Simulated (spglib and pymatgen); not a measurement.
La2MgNiO6 in R-3

Space group R-3, hexagonal axes (No. 148); a = b = 5.526 Å, c = 13.170 Å, α = β = 90.00°, γ = 120.00°

```
atom  site  symmetry       x       y       z
----  ----  --------  ------  ------  ------
La      6c        3.  0.0000  0.0000  0.2485
Mg      3b       -3.  0.0000  0.0000  0.5000
Ni      3a       -3.  0.0000  0.0000  0.0000
O      18f         1  0.2196  0.3171  0.0815
```

In the conventional cell, repeated periodically, the Ni atom at (0.0000, 0.0000, 0.0000) of the first cell is replaced by Sc; no atom relaxes.

Question: Which space group has the crystal after this change?

Answer: Trigonal, point group -3 (order 6, from 6), Pearson symbol hP30. Sites in one of the equivalent settings:

Space group P-3 (No. 147); a = b = 5.526 Å, c = 13.170 Å, α = β = 90.00°, γ = 120.00°

```
atom  site  symmetry       x       y       z
----  ----  --------  ------  ------  ------
La      2d       3..  0.3333  0.6667  0.4182
La      2d       3..  0.6667  0.3333  0.0848
Mg      2d       3..  0.3333  0.6667  0.1667
Sc      1a      -3..  0.0000  0.0000  0.0000
O       6g         1  0.2196  0.3171  0.0815
O       6g         1  0.4470  0.0163  0.2519
La      2c       3..  0.0000  0.0000  0.2485
Mg      1b      -3..  0.0000  0.0000  0.5000
Ni      2d       3..  0.6667  0.3333  0.3333
O       6g         1  0.3496  0.2359  0.4148
```

Coordinates from mp-1391671 of the Materials Project (computed, not measured). By spglib and pymatgen, symprec 0.01 Å.
